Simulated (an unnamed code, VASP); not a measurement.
## H3C4 (armchair C ribbon N=4 H/H2 edges) in two plane-wave programs

Wanted: the spread between two codes on one cell, functional and k mesh. Of the first pair: The structure shown is the start of the unnamed-code relaxation below; VASP solves that cell, so the two are compared at the walk's first step.

Method: plane waves, with VASP 6.6.1 beside it; PBE, in the unnamed code.

## Step 1: The structure

The cell holds 14 atoms: 8 C and 6 H. Cell: a = 12.187 Å, b = 8.760 Å, c = 4.260 Å, α = 90.0°, β = 90.0°, γ = 90.0°. Vacuum lies along a and b. The structure's axis is c.

Coordinates:

```cif
data_structure
_symmetry_space_group_name_H-M 'P 1'
_symmetry_Int_Tables_number 1
_cell_length_a 12.1870
_cell_length_b 8.7600
_cell_length_c 4.2600
_cell_angle_alpha 90.000
_cell_angle_beta 90.000
_cell_angle_gamma 90.000
_cell_volume 454.79
loop_
_atom_site_label
_atom_site_type_symbol
_atom_site_fract_x
_atom_site_fract_y
_atom_site_fract_z
_atom_site_occupancy
C1 C 0.36323 0.50000 0.00000 1
C2 C 0.56504 0.50000 0.00000 1
C3 C 0.36323 0.50000 0.33333 1
C4 C 0.56504 0.50000 0.33333 1
C5 C 0.46413 0.50000 0.50000 1
C6 C 0.66595 0.50000 0.50000 1
C7 C 0.46413 0.50000 0.83333 1
C8 C 0.66595 0.50000 0.83333 1
H9 H 0.71285 0.60046 0.42254 1
H10 H 0.71285 0.39954 0.42254 1
H11 H 0.28719 0.50000 0.45892 1
H12 H 0.28719 0.50000 0.87441 1
H13 H 0.71285 0.60046 0.91080 1
H14 H 0.71285 0.39954 0.91080 1
```

## Step 2: unnamed code: relaxation, PBE

The unnamed code runs on its default PAW (the set named soft_2) files.

The two programs are compared at the cell with which this relaxation starts, whose forces are those of its first step.

File input.yaml:

```yaml
crystal:
  lattice:
    - [12.187, 0.0, 0.0]
    - [0.0, 8.76, 0.0]
    - [0.0, 0.0, 4.26]
  atoms:
    - { symbol: C, position: [0.363226978, 0.5, 0.0], spin: 0.5 }
    - { symbol: C, position: [0.565041383, 0.5, 0.0] }
    - { symbol: C, position: [0.363226978, 0.5, 0.333333333], spin: 0.5 }
    - { symbol: C, position: [0.565041383, 0.5, 0.333333333] }
    - { symbol: H, position: [0.712849115, 0.600456621, 0.422535211] }
    - { symbol: H, position: [0.712849115, 0.399543379, 0.422535211] }
    - { symbol: H, position: [0.287191269, 0.5, 0.458920188] }
    - { symbol: C, position: [0.46413418, 0.5, 0.5] }
    - { symbol: C, position: [0.665948585, 0.5, 0.5], spin: -0.5 }
    - { symbol: C, position: [0.46413418, 0.5, 0.833333333] }
    - { symbol: C, position: [0.665948585, 0.5, 0.833333333], spin: -0.5 }
    - { symbol: H, position: [0.287191269, 0.5, 0.874413146] }
    - { symbol: H, position: [0.712849115, 0.600456621, 0.910798122] }
    - { symbol: H, position: [0.712849115, 0.399543379, 0.910798122] }
magnetization:
  spin_polarized: true
kpoints:
  mp_grid: { grid: [1, 1, 19] }
scf:
  occupations: { method: fermi_dirac, width: 0.05 }
hamiltonian:
  xc: pbe
relax:
  cell: { fix: [a, b, alpha, beta, gamma] }
  max_steps: 60
```

On the command line:

```bash
$ dft run input.yaml --threads 8 --pin off --max-ram 16384MiB --backend cpu --events-out ev --progress --plain --runs-dir out
```

Numbers of over 12 decimals in the logs are rounded to 6 here.

The program printed:

```text
Engine: dft, aarch64-unknown-linux-gnu
Pseudopotentials: kind: paw
Pseudopotential: C, paw, valence charge 4, recommended cutoff 420 eV (normal), C.paw
Pseudopotential: H, paw, valence charge 1, recommended cutoff 420 eV (normal), H.paw
Functional definition: PBE
  parameter kappa = 0.804
  parameter beta = 0.066725
  exchange = pbe_x(kappa = kappa, mu = beta*pi^2/3)
  correlation = pbe_c(beta = beta)
Crystal: 14 atoms, lattice volume = 454.790 Å³
Basis set: ecut = 420 eV, 8887 PW (Γ), exchange–correlation on 180×120×60 points (8 copies of the dense FFT grid, shifted against one another)
Bands: 34, of which v1, the nominal top of the filled ones, is band 19 counted from 1 (18 counted from 0)
Symmetry: 4 space group operations
Space group: Pmm2 (ITA 25), of the structure as read, at distance tolerance 7.7e-5 Å
Magnetic group: BNS 25.57 (UNI 155), of the structure as read, at distance tolerance 7.7e-5 Å
k-points: 10 of 19
Non-local potential: C, projectors of the file, l = 0: 2, l = 1: 2, l = 2: 1
Non-local potential: H, projectors of the file, l = 0: 2, l = 1: 1
PAW form: soft (Blöchl's): semilocal exchange-correlation on the pseudo side does not see the compensation charge
PAW one-centre angular grid: C, 110 points (default); XC on 64 Gauss nodes
PAW one-centre angular grid: H, 110 points (default); XC on 64 Gauss nodes
Initial density: superposition of atomic densities (neutral atoms: chi_scale 0, normalization atom)
Starting moments: Σ|m| = 2 μB on 4 of 14 sites
Starting magnetic order: compensated ferrimagnet; no operation exchanges its spin sublattices
Initial wavefunctions: pseudopotential atomic-orbital guess
Functional: x = pbe(κ = 0.804, μ = 0.219515), c = pbe(β = 0.066725)
SCF iter   1: F=—  HF=-2110.696305 eV  |F-HF|=—  |Δ(HF+E_count)|=         —  Δρ=3.48e-2 (↑3.48e-2 ↓3.36e-2)  dr2=2.28e1  dr2_m=3.11e-1  M=0.000 μB ∫|m|=0.326 μB  β_m=0.30  ethr=3.10e-3  ⟨swp⟩=6.2  Hψ=3407  notcnv=0  defer=90
preconditioner: auto → Resta (q_TF=auto, 1.804 Å⁻¹)  ε∞=1.4  [insulator: Δε(μ)=1.408 eV  Ē_g=16.202 eV  σ=0.050 eV  W_gap=1.00  n_scr=52 (ndim 8)  ℏωp=10.4 eV  f_vac=0.647  D(μ)=0.00/eV (n_scr^D=0)  ε∞_Penn≈1.4  vacuum switching on, ρ_ref=1.9e-2 e/Å³]
spin=Collinear: Resta preconditioning applied to the charge; magnetization (m = ρ↑ − ρ↓) channel mixes plain (no charge-response kernel on spin).
SCF iter   2: F=—  HF=-2104.701068 eV  |F-HF|=—  |Δ(HF+E_count)|=    6.00e0  Δρ=2.12e-2 (↑2.12e-2 ↓2.09e-2)  dr2=6.92e0  dr2_m=1.65e-1  M=0.000 μB ∫|m|=0.256 μB  β_m=0.30  ethr=3.10e-3  ⟨swp⟩=3.1  Hψ=1437  notcnv=0  defer=179
SCF iter   3: F=—  HF=-2102.410590 eV  |F-HF|=—  |Δ(HF+E_count)|=    2.29e0  Δρ=8.71e-3 (↑8.19e-3 ↓8.71e-3)  dr2=5.16e-1  dr2_m=8.79e-2  M=0.000 μB ∫|m|=0.203 μB  β_m=0.30  ethr=3.10e-3  ⟨swp⟩=4.8  Hψ=1523  notcnv=0  defer=181
SCF iter   4: F=—  HF=-2102.318424 eV  |F-HF|=—  |Δ(HF+E_count)|=   9.22e-2  Δρ=4.02e-3 (↑4.02e-3 ↓3.48e-3)  dr2=3.52e-2  dr2_m=4.66e-2  M=0.000 μB ∫|m|=0.160 μB  β_m=0.30  ethr=1.36e-3  ⟨swp⟩=2.5  Hψ=1165  notcnv=0  defer=180
SCF iter   5: F=—  HF=-2102.335545 eV  |F-HF|=—  |Δ(HF+E_count)|=   1.71e-2  Δρ=2.62e-3 (↑2.62e-3 ↓2.53e-3)  dr2=6.46e-3  dr2_m=2.53e-2  M=0.000 μB ∫|m|=0.126 μB  β_m=0.30  ethr=9.27e-5  ⟨swp⟩=2.2  Hψ=972  notcnv=0  defer=180
SCF iter   6: F=—  HF=-2102.344825 eV  |F-HF|=—  |Δ(HF+E_count)|=   9.28e-3  Δρ=1.84e-3 (↑1.83e-3 ↓1.84e-3)  dr2=5.87e-4  dr2_m=1.39e-2  M=0.000 μB ∫|m|=0.099 μB  β_m=0.30  ethr=1.70e-5  ⟨swp⟩=2.0  Hψ=892  notcnv=0  defer=180
SCF iter   7: F=—  HF=-2102.350539 eV  |F-HF|=—  |Δ(HF+E_count)|=   5.71e-3  Δρ=1.37e-3 (↑1.36e-3 ↓1.37e-3)  dr2=8.59e-5  dr2_m=7.71e-3  M=0.000 μB ∫|m|=0.078 μB  β_m=0.30  ethr=1.54e-6  ⟨swp⟩=2.1  Hψ=905  notcnv=0  defer=178
Mixer restart at iter 7: flushing history
spin-set hold released at iteration 7 (site moments contracting): the magnetisation degrees of freedom join the quasi-Newton model from the next iteration; the mixer history was flushed
SCF iter   8: F=—  HF=-2102.353659 eV  |F-HF|=—  |Δ(HF+E_count)|=   3.12e-3  Δρ=1.02e-3 (↑1.02e-3 ↓1.02e-3)  dr2=3.76e-5  dr2_m=4.31e-3  M=0.000 μB ∫|m|=0.061 μB  β_m=0.65  ethr=2.26e-7  ⟨swp⟩=2.6  Hψ=1179  notcnv=0  defer=178
SCF iter   9: F=—  HF=-2102.357697 eV  |F-HF|=—  |Δ(HF+E_count)|=   4.04e-3  Δρ=8.82e-5 (↑8.15e-5 ↓8.82e-5)  dr2=7.66e-6  dr2_m=2.90e-5  M=-0.000 μB ∫|m|=0.007 μB  β_m=0.81  ethr=9.91e-8  ⟨swp⟩=4.2  Hψ=1554  notcnv=0  defer=178
[...]
SCF iter   6: F=-2103.035111 eV  HF=-2103.035111 eV  |F-HF|=1.11e-10  |Δ(HF+E_count)|=   1.09e-9  Δρ=2.16e-7 (↑2.16e-7 ↓1.77e-7)  dr2=2.54e-10  dr2_m=8.77e-11  M=-0.000 μB ∫|m|=0.000 μB  β_m=0.66  ethr=1.29e-11  ⟨swp⟩=1.8  Hψ=1911  notcnv=0
SCF iter   7: F=-2103.035111 eV  HF=-2103.035111 eV  |F-HF|=2.14e-11  |Δ(HF+E_count)|=  1.96e-10  Δρ=6.86e-8 (↑5.66e-8 ↓6.86e-8)  dr2=5.37e-11  dr2_m=7.55e-12  M=0.000 μB ∫|m|=0.000 μB  ethr=1.00e-12  ⟨swp⟩=1.0  Hψ=1815  notcnv=0
[...]
SCF iter   3: F=—  HF=-2103.042715 eV  |F-HF|=—  |Δ(HF+E_count)|=   1.42e-3  Δρ=3.52e-6 (↑3.52e-6 ↓3.52e-6)  dr2=5.58e-8  dr2_m=1.98e-13  M=0.000 μB ∫|m|=0.000 μB  β_m=0.60  ethr=4.86e-9  ⟨swp⟩=2.3  Hψ=1356  notcnv=0
SCF iter   4: F=—  HF=-2103.042742 eV  |F-HF|=—  |Δ(HF+E_count)|=   2.64e-5  Δρ=7.87e-7 (↑7.86e-7 ↓7.87e-7)  dr2=1.16e-8  dr2_m=4.76e-14  M=0.000 μB ∫|m|=0.000 μB  β_m=0.62  ethr=1.47e-10  ⟨swp⟩=2.0  Hψ=1024  notcnv=0
SCF iter   5: F=—  HF=-2103.042780 eV  |F-HF|=—  |Δ(HF+E_count)|=   3.82e-5  Δρ=3.48e-7 (↑3.48e-7 ↓3.48e-7)  dr2=3.64e-9  dr2_m=1.45e-14  M=0.000 μB ∫|m|=0.000 μB  β_m=0.58  ethr=3.05e-11  ⟨swp⟩=3.0  Hψ=1284  notcnv=0
SCF iter   6: F=—  HF=-2103.042780 eV  |F-HF|=—  |Δ(HF+E_count)|=   1.26e-8  Δρ=1.30e-7 (↑1.30e-7 ↓1.30e-7)  dr2=3.98e-10  dr2_m=4.32e-15  M=0.000 μB ∫|m|=0.000 μB  β_m=0.61  ethr=9.57e-12  ⟨swp⟩=2.1  Hψ=832  notcnv=0
SCF iter   7: F=-2103.042780 eV  HF=-2103.042780 eV  |F-HF|=1.77e-10  |Δ(HF+E_count)|=   1.20e-9  Δρ=3.83e-8 (↑3.83e-8 ↓3.81e-8)  dr2=2.24e-11  dr2_m=1.09e-15  M=0.000 μB ∫|m|=0.000 μB  ethr=1.00e-12  ⟨swp⟩=5.0  Hψ=1866  notcnv=0
the starting moments were not kept: the SCF closed with an absolute magnetisation of 3.1e-8 μB, where they sum to 2 μB in size (4 sites). That is at most 0.1 of that sum. Measured as dr2_m measures the in/out step, that magnetisation stands 8.3e-17 eV from none, at or under the dr2_threshold of 1.4e-10 eV: it is no larger than a step whose dr2_m would equal this threshold.
SCF 7 converged in 7 iterations: F = -2103.042780 eV  dr2 = 2.24e-11
relax step   7: F+E_penalty+E_count = -2103.04277998 eV  Δ(F+E_penalty+E_count) = -7.669e-3 eV  max|allowed force component| = 9.936e-3 eV/Å  Δτ_max = 0.0000 Å  P = +0.014 GPa  Ω = 464.222 Å³  fix = [a, b, alpha, beta, gamma]  reactions: a -0.006, b +0.004 GPa  stress off target by 4.29e-2 GPa on what of the cell is left free  SCF on the basis re-selected at this cell (its energy is not comparable with the rows above)  (7 SCF iters)
basis re-selected at this cell: Δ(F+E_penalty+E_count) = -7.669e-3 eV, ΔP = +0.022 GPa vs the last step (what re-selecting the basis moved, of the pressure what is left beyond the Pulay correction that the steps carried, after the strain that the cell walked since its last selection, with what the two solves' SCF thresholds leave and, on support functions, any second-order correction that the steps lacked; it is no m [...]
SCF converged after 7 iterations
Magnetization: 0.0000 μB (19.0000 up, 19.0000 down)
Absolute magnetization: 0.0000 μB (∫|ρ↑−ρ↓|, with the PAW one-centre terms)
Spin contamination: 0.0000 ħ² per cell (⟨S²⟩ above its minimum at these occupations)
Per-site moments (μB) at R_I (Å): [(6.57011062123147e-10, 0.449036), (-1.1659413015821908e-9, 0.581711), (6.570110360052474e-10, 0.449036), (-1.1659412963605046e-9, 0.581711), (-4.6251558680014493e-10, 0.454632), (-4.6251558680014576e-10, 0.454632), (-4.894056368630649e-10, 0.449036), (-3.5770845115045367e-12, 0.580630), (1.0593017540040761e-9, 0.454632), (-3.577110768099363e-12, 0.580630), (1.059301749423219e-9, 0.454632), (-4.894056406616449e-10, 0.449036), (-4.6251558814051165e-10, 0.454632), (-4.625155881405133e-10, 0.454632)]
Free energy (F): -2103.042780 eV
Harris-Foulkes:  -2103.042780 eV  (|F-HF|=1.77e-10)
Internal energy: -2103.042780 eV  (E = F + TS)
E sigma→0 (E₀):  -2103.042780 eV
Fermi energy:    -1.685887 eV
--- Per-component energies (eV) ---
  E_band       = -392.416143
  E_kinetic    = 809.530769
  E_local      = -6500.631265  (includes V_loc(G=0)·N_el)
  E_nonlocal   = 227.632848
  E_hartree    = 2837.117324
  E_xc         = -437.831668
  E_vxc        = -544.667653  (∫ρ·V_xc dr)
  E_paw        = -798.036316  (= ΣΔE_a)
  E_vpaw       = -58.507285  (= ΣTr[D̂ρ^β])
  E_aug_tail   = -0.008179  (compensation charges beyond the density's cutoff)
  E_ewald      = 1759.183706
  E_smearing   = -0.000000  (= −TS)
  E_closure    = -0.000000  (closes the sum)
  Σ components = -2103.042780   (vs F -2103.042780, Δ=0.00e0)
--- Forces (eV/Å), atoms counted from 1 ---
  atom   1  C     -0.00402519    -0.00000000     0.00177843
  atom   2  C     -0.00631026     0.00000000    -0.00312766
  atom   3  C     -0.00402519     0.00000000    -0.00177843
  atom   4  C     -0.00631026    -0.00000000     0.00312766
  atom   5  H     -0.00266808    -0.00068024     0.00048953
  atom   6  H     -0.00266808     0.00068024     0.00048953
  atom   7  H      0.00196499    -0.00000000     0.00156453
  atom   8  C      0.00514199     0.00000000    -0.00993645
  atom   9  C      0.00856463     0.00000000    -0.00326739
  atom  10  C      0.00514199    -0.00000000     0.00993645
  atom  11  C      0.00856463    -0.00000000     0.00326739
  atom  12  H      0.00196499     0.00000000    -0.00156453
  atom  13  H     -0.00266808    -0.00068024    -0.00048953
  atom  14  H     -0.00266808     0.00068024    -0.00048953
  max |Σ_I F_I| component: 1.34e-8 eV/Å
--- Stress (GPa, compression-positive) ---
       -0.006079       0.000000       0.000000
        0.000000       0.004043      -0.000000
        0.000000      -0.000000       0.042931
  P = ⅓ Tr σ = 0.0136 GPa (0.136 kbar)
--- Relaxed structure (6 steps of the walk, 6 accepted, 1 SCFs on fresh bases) ---
  F+E_penalty+E_count = -2103.04277998 eV   max|allowed force component| = 9.936e-3 eV/Å   (the final SCF, on the basis selected at the relaxed cell)
  cell:  # Å, volume = 464.2223 Å³
    - [12.187, 0, 0]
    - [0, 8.76, 0]
    - [0, 0, 4.348356]
  atoms:
    - { symbol: C, position: [0.362900, 0.5, 0.00741626] }
    - { symbol: C, position: [0.560093, 0.5, 0.00443191] }
    - { symbol: C, position: [0.362900, 0.5, 0.325917] }
    - { symbol: C, position: [0.560093, 0.5, 0.328901] }
    - { symbol: H, position: [0.716850, 0.599127, 0.407958] }
    - { symbol: H, position: [0.716850, 0.400873, 0.407958] }
    - { symbol: H, position: [0.284009, 0.5, 0.443317] }
    - { symbol: C, position: [0.461044, 0.5, 0.496576] }
    - { symbol: C, position: [0.669494, 0.5, 0.490101] }
    - { symbol: C, position: [0.461044, 0.5, 0.836757] }
    - { symbol: C, position: [0.669494, 0.5, 0.843232] }
    - { symbol: H, position: [0.284009, 0.5, 0.890016] }
    - { symbol: H, position: [0.716850, 0.599127, 0.925375] }
    - { symbol: H, position: [0.716850, 0.400873, 0.925375] }
```

Wall time 57 s (8 threads of Arm Neoverse N1, shared host).

(Continued in part 2 of 2.)

[Lines on the potential files, build, host, timing and source positions are cut from VASP's logs without a mark.]

[Logs are printed without paths, hosts, clocks, repeated set-up lines and the standing remarks that a program may print on its own settings, such as how far it seeks lower states.]

[Hosts, paths, dates, database ids (printed as entryN), source tags and the programs' standing remarks are cut or masked in the printed files.]

[VASP runs that did not converge can be left out without a line of their own.]
